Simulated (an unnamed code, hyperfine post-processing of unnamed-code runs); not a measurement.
# LiFeP3O9: isotropic lines and sites in a paramagnetic 7Li spectrum

Calculated values: DFT, PBEsol+U, plane-wave PAW, default files (PAW set soft_2), collinear spin, scalar-relativistic (unnamed code), contact and point-dipole shifts scaled to 320 K with Θ = 0 K (a pure Curie law); spin-only moments, above the ordering temperature.

```cif
data_structure
_symmetry_space_group_name_H-M 'P 1'
_symmetry_Int_Tables_number 1
_cell_length_a 6.5889
_cell_length_b 6.8258
_cell_length_c 7.3898
_cell_angle_alpha 80.366
_cell_angle_beta 86.569
_cell_angle_gamma 87.898
_cell_volume 326.96
loop_
_atom_site_label
_atom_site_type_symbol
_atom_site_fract_x
_atom_site_fract_y
_atom_site_fract_z
_atom_site_occupancy
Fe1 Fe 0.15932 0.08413 0.14550 1
Fe2 Fe 0.84068 0.91587 0.85450 1
P3 P 0.33164 0.87938 0.78254 1
P4 P 0.35162 0.43484 0.80713 1
P5 P 0.64838 0.56516 0.19287 1
P6 P 0.85864 0.78488 0.44054 1
P7 P 0.66836 0.12062 0.21746 1
P8 P 0.14136 0.21512 0.55946 1
O9 O 0.12289 0.27238 0.35488 1
O10 O 0.18200 0.37488 0.95164 1
O11 O 0.32291 0.66765 0.72624 1
O12 O 0.04780 0.79764 0.31467 1
O13 O 0.87711 0.72762 0.64512 1
O14 O 0.70029 0.63823 0.38218 1
O15 O 0.81800 0.62512 0.04836 1
O16 O 0.29971 0.36177 0.61782 1
O17 O 0.46080 0.06421 0.18168 1
O18 O 0.67709 0.33235 0.27376 1
O19 O 0.95220 0.20236 0.68533 1
O20 O 0.16001 0.90159 0.92660 1
O21 O 0.56623 0.38481 0.84664 1
O22 O 0.83999 0.09841 0.07340 1
O23 O 0.73515 0.99466 0.41025 1
O24 O 0.53920 0.93579 0.81832 1
O25 O 0.26485 0.00534 0.58975 1
O26 O 0.43377 0.61519 0.15336 1
Li27 Li 0.84887 0.43617 0.82411 1
Li28 Li 0.15113 0.56383 0.17589 1
```

7Li MAS at 9.4 T (155.6 MHz), 40 kHz, 320 K; contact and dipolar shift alone, no orbital or quadrupolar part; lines under 1.5 % of the strongest are left out. Lines of the NMR spectrum (strongest = 100):

```
position (ppm)  intensity
       -1290.6        2.6
       -1033.5         11
        -776.3         42
        -519.2        100
        -262.1         73
          -4.9         49
         252.2         20
         509.4         41
         766.5         36
        1023.7         31
        1280.8         15
        1538.0        5.8
        1795.1        1.7
```

Q: Find the isotropic shifts among the lines and assign them to the Li sites.

Sidebands are spaced by 257 ppm (the spinning rate over the resonance of 155.6 MHz). An isotropic line need not be the tallest: it is the area-weighted centre of its own family of sidebands, and the one that stays put when the rate is changed. Isotropic shifts: -5 ppm for atom 27 and the 1 atom equivalent to it (3 Fe through links of 95 to 99° (2) and 105 to 107° (2)), reduced anisotropy 1458 ppm.

Measured cost of this study's runs, whether or not they are used above (unnamed code, LiFeP3O9, 28 atoms, k-mesh 3×3×3), all on 4 threads of Arm Neoverse V1, shared host:

| run | level | cutoff | runs | wall time |
| --- | --- | --- | --- | --- |
| relaxation of atoms and fields at the nuclei | PBEsol+U, spin-polarised | 420 eV | 1 | 4.8 min |
| SCF and fields at the nuclei | PBEsol+U, spin-polarised | 420 eV | 3 | 78 s to 2.4 min each |
| SCF and fields at the nuclei | r2SCAN+U, spin-polarised | 500 eV | 1 | 2.9 min |
| SCF and fields at the nuclei (altered settings) | RPBE+U, spin-polarised | 420 eV | 1 | 1.7 min |

[Logs are printed without paths, hosts, clocks, repeated set-up lines and the standing remarks that a program may print on its own settings, such as how far it seeks lower states.]

[Hosts, paths, dates, database ids (printed as entryN), source tags and the programs' standing remarks are cut or masked in the printed files.]
